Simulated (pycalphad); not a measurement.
Computed with pycalphad from the COST 507 light-alloy database (1999), at 1 atm. These are 1990s assessments: newer ones move some temperatures and phases. Amounts are mole fractions of atoms.

Task: Give the equilibrium state of Al-5.5Li-1.4Cu (at.%) at 675 K.

Result: FCC_A1, fraction 0.952, with 4.5 Li, 0.27 Cu at.%; ALCULI_T1, fraction 0.044, with 25.0 Li, 25.0 Cu at.%; ALCULI_T2, fraction 0.004, with 32.0 Li, 11.0 Cu at.%.

Task: Give the equilibrium state of Al-5.5Li-1.4Cu (at.%) at 875 K.

Result: FCC_A1, fraction 0.887, with 5.1 Li, 0.58 Cu at.%; LIQUID, fraction 0.113, with 8.4 Li, 7.8 Cu at.%.

Database names, with the compositions (at.%) that they take in these runs: ALCULI_T1: Al 50 Li 25 Cu 25; ALCULI_T2: Al 57 Li 32 Cu 11. FCC_A1 is fcc.
